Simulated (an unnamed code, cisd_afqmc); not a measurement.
System: BNH, charge 1, singlet. A triplet may lie lower; no result for it is given here. BNH+ (parent SMILES [B]=N, singlet).
B3LYP-D3(BJ)/def2-TZVP minimum from the unnamed code:
```xyz
3

B      0.0000     0.0000    -0.8158
N      0.0000     0.0000     0.3836
H      0.0000     0.0000     1.3940
```
Charge +1, spin multiplicity 1.

Total energies in aug-cc-pVDZ, 8 correlated electrons, 2 frozen orbitals. UHF or UKS for unpaired electrons; spin-orbit terms are left out. Cores are frozen in correlated methods. No relativity. AFQMC is phaseless with a CISD trial state; ± is one standard error, without the phaseless bias. Outlying blocks are dropped, and bars are widened where a walk drifts. Over all cases where full CI ran beside it in this data, AFQMC minus full CI had a median of +0.1 mEh and passed +0.4 mEh in a tenth of the cases. The restricted determinant of HBN+ (parent SMILES [B]=N, singlet) is unstable towards broken spin symmetry in at least one set run. The spin of HBN+ (parent SMILES [B]=N, singlet) was assumed, and the state is the lowest solution found for it.

```tsv
method	program	energy (Eh)	minus CCSDTQ (mEh)
HF	unnamed code	-79.22777	252.03
MP2	unnamed code	-79.46036	19.44
CCSD	unnamed code	-79.46811	11.69
CCSD(T)	unnamed code	-79.47830	1.50
CCSDT(Q)	unnamed code	-79.48000	-0.20
CCSDTQ	unnamed code	-79.47980	0.00
AFQMC/CISD	cisd_afqmc	-79.4801 ± 0.0004	-0.3 ± 0.4
```

Rough core times of the unnamed code's runs on a shared machine: CCSD(T) under 20 s, CCSDT(Q) under 20 s, CCSDTQ 4 min.
